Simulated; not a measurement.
## Relaxation of the atoms of La₂Ti₂O₇ (P1, 22 atoms in the cell) at several settings

```xyz
22
Lattice="1.9770 -12.9760 0.0000 1.9770 12.9760 0.0000 0.0000 0.0000 5.6070" Properties=species:S:1:pos:R:3 pbc="T T T"
La     1.9024    -1.5633     4.1670
La     1.8993     1.4390     1.4187
La     1.9506    -5.2209     1.0337
La     1.9947     5.2278     3.8365
Ti     2.0238    11.3977     1.3399
Ti     1.9959   -11.3088     4.2064
Ti     1.9563     8.7884     3.9652
Ti     2.0311    -8.7207     1.1085
O      1.9695   -12.7808     2.7702
O      1.9781    12.7052     5.3833
O      2.0004    10.6033     2.9179
O      2.0427   -10.5091     0.2772
O      1.9326     7.6633     2.5931
O      1.9717    -7.6616     5.2714
O      1.9575    -1.2173     1.5003
O      1.9824     1.2514     4.1504
O      2.0161    -4.0121     4.0698
O      1.9059     3.9537     1.3516
O      2.0191    10.1608     0.2116
O      2.0040   -10.1398     3.0267
O      2.0134     7.3261     5.2313
O      1.9463    -7.3822     2.4562
```

Base: PBEsol, default PAW files made with PBE. Its settings: kpoints.mp_grid.grid = 4 4 3; hamiltonian.xc = pbesol; hamiltonian.pseudopotentials = {kind: paw} (the program's default PAW files); scf.occupations.method = fermi_dirac; scf.occupations.width = 0.05 eV. Starting volume 13.08 Å³ per atom.

Each line gives the change from the base single point and the result:

- atoms moved at random; relax: default → atoms; relax.f_tol: default → 0.03 eV/Å: pressure -6.37 GPa; largest force (vector length) 0.006 eV/Å; relaxation steps 12; free energy against the base single point -111.3 meV/atom.
- atoms moved at random; scf.convergence.dr2_threshold: default (1e-07 eV) → 0.001 eV; relax: default → atoms; relax.f_tol: default → 0.03 eV/Å: pressure -6.41 GPa; largest force (vector length) 0.019 eV/Å; relaxation steps 12; free energy against the base single point -111.3 meV/atom.
- atoms moved at random; relax: default → atoms; relax.f_tol: default → 0.005 eV/Å: pressure -6.37 GPa; largest force (vector length) 0.004 eV/Å; relaxation steps 13; free energy against the base single point -111.3 meV/atom.

The starting cell comes from a database of published, mostly measured structures (it also holds non-ambient and calculated ones), without a prior relaxation at this level. Its atoms were displaced at random from the sites of space group no. 36. In the base run, forces exceed 1 eV/Å. The program's pressure includes its estimate of the finite-basis (Pulay) stress.

Keys are those of the program.
